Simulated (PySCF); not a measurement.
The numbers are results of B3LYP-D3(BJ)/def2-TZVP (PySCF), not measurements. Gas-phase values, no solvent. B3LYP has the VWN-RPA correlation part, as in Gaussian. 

Reference species (SMILES): `FC(F)F` (neutral, multiplicity 1).

```yaml
dipole_moment: 1.60 D
```

Changed species: `FC(F)(I)F` (whole molecule; the reference has whole molecule).

### Question
What does the change do to the dipole moment?

### Answer
the dipole moment decreases by 0.73 D, to 0.87 D.
